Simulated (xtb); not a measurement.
Input for xtb: GFN1-xTB on C2H6BBr (SMILES CCBBr), a point of a torsion scan.

```
$ xtb mol.xyz --gfn 1 --sp --chrg 0 --uhf 0
10

C     -0.92698315     0.73644266    -0.15441996
C     -0.20949360    -0.61353264    -0.07883107
B      1.22078924    -0.62586133     0.57748221
Br     2.01162794     0.92512892     1.23445865
H     -1.07160923     1.15235247     0.84101735
H     -1.90271949     0.62983050    -0.62404571
H     -0.34551399     1.44995748    -0.73549210
H     -0.13351430    -1.03370830    -1.08942720
H     -0.84683392    -1.32618595     0.45926112
H      1.82738247    -1.62639676     0.66785921
```

It printed:

```
[...]
           -------------------------------------------------
          |                Calculation Setup                |
           -------------------------------------------------



           -------------------------------------------------
          |                 G F N 1 - x T B                 |
           -------------------------------------------------

        Reference                      10.1021/acs.jctc.7b00118
      * Hamiltonian:
        H0-scaling (s, p, d)           1.850000    2.250000    2.000000
        zeta-weighting                 0.000000
      * Dispersion:
        s8                             2.400000
        a1                             0.630000
        a2                             5.000000
        s9                             0.000000
      * Repulsion:
        kExp                           1.500000
        rExp                           1.000000
      * Coulomb:
        alpha                          2.000000
        third order                    atomic
        anisotropic                    false
      * Halogen bond correction:
        rad-scale                      1.300000
        damping                        0.440000


          ...................................................
          :                      SETUP                      :
          :.................................................:
          :  # basis functions                  34          :
          :  # atomic orbitals                  33          :
          :  # shells                           21          :
          :  # electrons                        24          :
          :  # halogen bonds                     0          :
          :  max. iterations                   250          :
          :  Hamiltonian                  GFN1-xTB          :
          :  restarted?                      false          :
          :  GBSA solvation                  false          :
          :  PC potential                    false          :
          :  electronic temp.          300.0000000     K    :
          :  accuracy                    1.0000000          :
          :  -> integral cutoff          0.2500000E+02      :
          :  -> integral neglect         0.1000000E-07      :
          :  -> SCF convergence          0.1000000E-05 Eh   :
          :  -> wf. convergence          0.2000000E-04 e    :
          :  Broyden damping             0.4000000          :
          :  net charge                          0          :
          :  unpaired electrons                  0          :
          ...................................................

 iter      E             dE          RMSdq      gap      omega  full diag
   1    -12.8855537 -0.128856E+02  0.780E+00    3.85       0.0  T
   2    -12.9037889 -0.182352E-01  0.461E+00    4.51       1.0  T
   3    -12.8807620  0.230269E-01  0.180E+00    3.35       1.0  T
   4    -12.9101148 -0.293529E-01  0.403E-01    4.04       1.0  T
   5    -12.9108268 -0.711980E-03  0.540E-02    4.15       1.0  T
   6    -12.9108432 -0.163684E-04  0.171E-02    4.15       1.8  T
   7    -12.9108443 -0.114337E-05  0.535E-03    4.15       5.9  T
   8    -12.9108446 -0.244671E-06  0.753E-04    4.14      42.0  T
   9    -12.9108446  0.158805E-09  0.486E-04    4.15      65.1  T
  10    -12.9108446 -0.233848E-08  0.969E-05    4.15     326.3  T
  11    -12.9108446 -0.907505E-10  0.305E-05    4.15    1038.3  T

   *** convergence criteria satisfied after 11 iterations ***

         #    Occupation            Energy/Eh            Energy/eV
      -------------------------------------------------------------
         1        2.0000           -0.7133738             -19.4119
       ...           ...                  ...                  ...
         6        2.0000           -0.5286052             -14.3841
         7        2.0000           -0.5005676             -13.6211
         8        2.0000           -0.4828752             -13.1397
         9        2.0000           -0.4721000             -12.8465
        10        2.0000           -0.4611548             -12.5487
        11        2.0000           -0.4538874             -12.3509
        12        2.0000           -0.4222710             -11.4906 (HOMO)
        13                         -0.2699424              -7.3455 (LUMO)
        14                         -0.1739540              -4.7335
        15                         -0.1231935              -3.3523
        16                         -0.1100184              -2.9938
        17                         -0.0994760              -2.7069
       ...                                ...                  ...
        33                          0.5283117              14.3761
      -------------------------------------------------------------
                  HL-Gap            0.1523286 Eh            4.1451 eV
             Fermi-level           -0.3461067 Eh           -9.4180 eV

 SCC (total)                   0 d,  0 h,  0 min,  0.007 sec
 SCC setup                      ...        0 min,  0.000 sec (  1.368%)
 Dispersion                     ...        0 min,  0.000 sec (  0.514%)
 classical contributions        ...        0 min,  0.000 sec (  0.181%)
 integral evaluation            ...        0 min,  0.002 sec ( 22.955%)
 iterations                     ...        0 min,  0.002 sec ( 26.651%)
 molecular gradient             ...        0 min,  0.003 sec ( 46.504%)
 printout                       ...        0 min,  0.000 sec (  1.701%)

         :::::::::::::::::::::::::::::::::::::::::::::::::::::
         ::                     SUMMARY                     ::
         :::::::::::::::::::::::::::::::::::::::::::::::::::::
         :: total energy             -12.764415457110 Eh    ::
         :: gradient norm              0.065141764218 Eh/a0 ::
         :: HOMO-LUMO gap              4.145071016916 eV    ::
         ::.................................................::
         :: SCC energy               -12.910844570796 Eh    ::
         :: -> electrostatic           0.003475154035 Eh    ::
         :: repulsion energy           0.149604178358 Eh    ::
         :: dispersion energy         -0.003175064671 Eh    ::
         :: halogen bond corr.         0.000000000000 Eh    ::
         :: add. restraining           0.000000000000 Eh    ::
         :: total charge              -0.000000000000 e     ::
         :::::::::::::::::::::::::::::::::::::::::::::::::::::

           -------------------------------------------------
          |                Property Printout                |
           -------------------------------------------------

    * Orbital Energies and Occupations

         #    Occupation            Energy/Eh            Energy/eV
      -------------------------------------------------------------
         1        2.0000           -0.7133738             -19.4119
         2        2.0000           -0.6435568             -17.5121
         3        2.0000           -0.6094766             -16.5847
         4        2.0000           -0.5664119             -15.4129
         5        2.0000           -0.5436202             -14.7927
         6        2.0000           -0.5286052             -14.3841
         7        2.0000           -0.5005676             -13.6211
         8        2.0000           -0.4828752             -13.1397
         9        2.0000           -0.4721000             -12.8465
        10        2.0000           -0.4611548             -12.5487
        11        2.0000           -0.4538874             -12.3509
        12        2.0000           -0.4222710             -11.4906 (HOMO)
        13                         -0.2699424              -7.3455 (LUMO)
        14                         -0.1739540              -4.7335
        15                         -0.1231935              -3.3523
Note: The following floating-point exceptions are signalling: IEEE_DENORMAL
normal termination of xtb
        16                         -0.1100184              -2.9938
        17                         -0.0994760              -2.7069
        18                         -0.0922817              -2.5111
        19                         -0.0861051              -2.3430
        20                         -0.0687153              -1.8698
        21                         -0.0618277              -1.6824
        22                         -0.0501972              -1.3659
        23                         -0.0419721              -1.1421
       ...                                ...                  ...
        33                          0.5283117              14.3761
      -------------------------------------------------------------
                  HL-Gap            0.1523286 Eh            4.1451 eV
             Fermi-level           -0.3461067 Eh           -9.4180 eV

  Mulliken/CM5 charges         n(s)   n(p)   n(d)
     1C    -0.07883 -0.22590   1.003  3.076  0.000
     2C    -0.13840 -0.18421   1.047  3.091  0.000
     3B     0.24252 -0.05156   1.028  1.729  0.000
     4Br   -0.09238  0.00883   1.926  5.176 -0.009
     5H     0.02471  0.07805   0.975  0.000  0.000
     6H     0.02605  0.07766   0.974  0.000  0.000
     7H     0.02471  0.07804   0.975  0.000  0.000
     8H     0.04092  0.10003   0.959  0.000  0.000
     9H     0.04092  0.10003   0.959  0.000  0.000
    10H    -0.09022  0.01903   1.090  0.000  0.000

Wiberg/Mayer (AO) data.
largest (>0.10) Wiberg bond orders for each atom

 ---------------------------------------------------------------------------
     #   Z sym  total        # sym  WBO       # sym  WBO       # sym  WBO
 ---------------------------------------------------------------------------
     1   6 C    3.997 --     2 C    1.015     5 H    0.989     7 H    0.989
                             6 H    0.988
     2   6 C    3.981 --     3 B    1.032     1 C    1.015     9 H    0.952
                             8 H    0.952
     3   5 B    3.285 --     4 Br   1.231     2 C    1.032    10 H    0.956
     4  35 Br   1.306 --     3 B    1.231
     5   1 H    1.008 --     1 C    0.989
     6   1 H    1.006 --     1 C    0.988
     7   1 H    1.008 --     1 C    0.989
     8   1 H    1.006 --     2 C    0.952
     9   1 H    1.006 --     2 C    0.952
    10   1 H    0.996 --     3 B    0.956
 ---------------------------------------------------------------------------

Topologies differ in total number of bonds
Writing topology from bond orders to xtbtopo.mol

 dipole moment from electron density (au)
     X       Y       Z
  -0.3782  -0.3394  -0.2383  total (Debye):    1.427


           -------------------------------------------------
          | TOTAL ENERGY              -12.764415457110 Eh   |
          | GRADIENT NORM               0.065141764218 Eh/α |
          | HOMO-LUMO GAP               4.145071016916 eV   |
           -------------------------------------------------

------------------------------------------------------------------------
------------------------------------------------------------------------
 total:
 SCF:
```

The run finished.

Cost: about 0.020 core-seconds (a rough figure).
